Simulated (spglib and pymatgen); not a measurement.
Space group Pnma (No. 62); a = 6.846 Å, b = 4.333 Å, c = 7.985 Å, α = β = γ = 90.00°

```
atom  site  symmetry       x       y       z
----  ----  --------  ------  ------  ------
Zr      4c       .m.  0.0157  0.2500  0.1954
Sb      4c       .m.  0.2306  0.7500  0.3960
Pd      4c       .m.  0.1669  0.2500  0.5763
```

Question: How many optical modes are there at Γ, of which symmetry, and which show in IR and Raman spectra?

Answer: Point group mmm, 12 atoms in the primitive cell, 36 modes. Γ = 6Ag + 3B1g + 6B2g + 3B3g + 3Au + 6B1u + 3B2u + 6B3u. Acoustic: B1u + B2u + B3u. IR active: 5B1u + 2B2u + 5B3u. Raman active: 6Ag + 3B1g + 6B2g + 3B3g. Silent: 3Au. (Labels as in phonopy's character tables, standard setting.)

Question: Can this crystal be polar, piezoelectric or chiral, and how many independent tensor components has it?

Answer: 
- Point group = mmm
- Centre of inversion = yes
- Chiral (Sohncke) group = no
- Spontaneous polarisation = forbidden
- Dielectric tensor = 3 independent; non-zero ε11, ε22, ε33
- Piezoelectric tensor = all zero
- Elastic tensor = 9 independent; non-zero C11, C12, C13, C22, C23, C33, C44, C55, C66

(Cartesian frame: a along x, b in the xy plane; Voigt indices.)

Coordinates from mp-22036 of the Materials Project (computed, not measured). Analysis: spglib and pymatgen, 0.01 Å.
